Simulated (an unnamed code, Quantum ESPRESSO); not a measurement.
# S on fcc sites of Co(0001): the work function of the upper face at a withheld member of a series

Method. Quantum ESPRESSO 7.5, PBE, GBRV ultrasoft. Slabs of 3 layers, covered on the upper face; adsorbates and the top layer relax in a periodic cell, the rest is held (the clean slab relaxes both outer layers); a run under open boundaries (ESM, bc1) gives both vacuum levels. Cells of one to 6 surface sites carry the coverages, on meshes of like density; cold smearing of 0.02 Ry. The slabs take the lattice constants of the bulk relaxed by the same program. The series steps the coverage.

| coverage | work function of the upper face (eV) |
| --- | --- |
| 0 ML | 4.956 |
| 0.1667 ML | 5.267 |
| 0.25 ML | 5.412 |
| 0.3333 ML | 5.441 |
| 0.5 ML | 4.963 |
| 0.6667 ML | 4.394 |
| 0.75 ML | 4.339 |

To predict: What is the work function of the upper face at 1 ML?

**Worked estimate.** The rows at 0.6667 ML and 0.75 ML give a slope of (4.339 − (4.394))/(0.75 − (0.6667)) = −0.6603, so a straight line gives 4.174 eV. A parabola through these and the row at 0.5 ML gives 5.092 eV.

**The withheld run.** 4.006 eV. The line misses by +0.168 and the parabola by +1.086 eV. The line does better here.

Caveats: Thin slabs, one site and one ordered pattern a coverage; no reconstruction or subsurface sites; meshes differ a little between cells.

Measured cost of this study's runs, whether or not they are used above (Quantum ESPRESSO's pw.x, PBE, spin-polarised, 3 to 19 atoms, k-mesh 4×5×1 to 10×10×1, cutoff 40 Ry), all on 16 MPI ranks of Arm Neoverse V2, shared host:

| run | runs | wall time |
| --- | --- | --- |
| relaxation of atoms | 8 | 26 s to 62 min each |
| SCF | 8 | 10 s to 16 min each |
